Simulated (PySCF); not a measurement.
Gas-phase reaction: 4 SnHCl + H2 = SnCl4 + 3 SnH2

Method: PySCF energies plus ideal-gas RRHO corrections (1 bar). † marks an energy on the PBE0/def2-TZVP geometry and frequencies; other levels use their own. MP2 and CCSD(T) freeze the core. All species are closed-shell singlets. Sn: scalar-relativistic def2 core potential, no spin-orbit coupling. SnHCl, SnH2: computed as isolated molecules; such fragments, hydroxides, amides, oligomers or adducts are transient or little studied in the gas. MP2 isn't extrapolated to the basis-set limit. CCSD(T) isn't extrapolated to the basis-set limit.

```tsv
level	ΔH°(298 K), kJ
BLYP/def2-TZVP†	(withheld)
CCSD(T)/def2-SVP†	(withheld)
CCSD(T)/def2-TZVPP†	119
MP2/def2-SVP†	87
MP2/def2-TZVPP†	135
PBE/def2-SVP	(withheld)
PBE/def2-TZVP†	168
PBE0/def2-TZVP	(withheld)
ωB97X-V/def2-TZVP†	121
```

Q: Some entries are withheld; supply them.

A: 
- BLYP/def2-TZVP†, ΔH°(298 K), kJ: 205
- CCSD(T)/def2-SVP†, ΔH°(298 K), kJ: 93
- PBE/def2-SVP, ΔH°(298 K), kJ: 153
- PBE0/def2-TZVP, ΔH°(298 K), kJ: 142
